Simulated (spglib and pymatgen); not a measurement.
## Cs3GaSe3 structure problem

```
CELL_PARAMETERS angstrom
      8.62176     0.00000     0.00000
      0.00000    13.86438     0.00000
     -6.71486     0.00000     9.06670
ATOMIC_POSITIONS crystal
  Cs 0.64538 0.92259 0.38614
  Cs 0.35462 0.07741 0.61386
  Cs 0.35462 0.42259 0.11386
  Cs 0.64538 0.57741 0.88614
  Cs 0.86966 0.19312 0.58604
  Cs 0.13034 0.80688 0.41396
  Cs 0.13034 0.69312 0.91396
  Cs 0.86966 0.30688 0.08604
  Cs 0.62157 0.62866 0.48561
  Cs 0.37843 0.37134 0.51439
  Cs 0.37843 0.12866 0.01439
  Cs 0.62157 0.87134 0.98561
  Ga 0.93215 0.94292 0.84048
  Ga 0.06785 0.05708 0.15952
  Ga 0.06785 0.44292 0.65952
  Ga 0.93215 0.55708 0.34048
  Se 0.86426 0.39581 0.39266
  Se 0.13574 0.60419 0.60734
  Se 0.13574 0.89581 0.10734
  Se 0.86426 0.10419 0.89266
  Se 0.65450 0.66032 0.19563
  Se 0.34550 0.33968 0.80437
  Se 0.34550 0.16032 0.30437
  Se 0.65450 0.83968 0.69563
  Se 0.11091 0.55429 0.24064
  Se 0.88909 0.44571 0.75936
  Se 0.88909 0.05429 0.25936
  Se 0.11091 0.94571 0.74064
```

Q: Convert this structure to an XYZ file.

A: 
```xyz
28
Lattice="8.6218 0.0000 0.0000 0.0000 13.8644 0.0000 -6.7149 0.0000 9.0667" Properties=species:S:1:pos:R:3 pbc="T T T"
Cs     2.9714    12.7911     3.5010
Cs    -1.0645     1.0732     5.5657
Cs     2.2929     5.8589     1.0323
Cs    -0.3860     8.0054     8.0344
Cs     3.5628     2.6775     5.3134
Cs    -1.6559    11.1869     3.7533
Cs    -5.0134     9.6097     8.2866
Cs     6.9203     4.2547     0.7801
Cs     2.0982     8.7160     4.4029
Cs    -0.1913     5.1484     4.6638
Cs     3.1661     1.7838     0.1305
Cs    -1.2592    12.0806     8.9362
Ga     2.3931    13.0730     7.6204
Ga    -0.4862     0.7914     1.4463
Ga    -3.8436     6.1408     5.9797
Ga     5.7505     7.7236     3.0870
Se     4.8148     5.4877     3.5601
Se    -2.9079     8.3767     5.5066
Se     0.4495    12.4199     0.9732
Se     1.4574     1.4445     8.0935
Se     4.3293     9.1549     1.7737
Se    -2.4224     4.7095     7.2930
Se     0.9350     2.2227     2.7596
Se     0.9719    11.6416     6.3071
Se    -0.6596     7.6849     2.1818
Se     2.5665     6.1795     6.8849
Se     5.9240     0.7527     2.3515
Se    -4.0171    13.1117     6.7152
```

The structure is the DFT-relaxed one (GGA, GGA+U or r2SCAN) of Materials Project entry mp-542448. By spglib and pymatgen, symprec 0.01 Å.
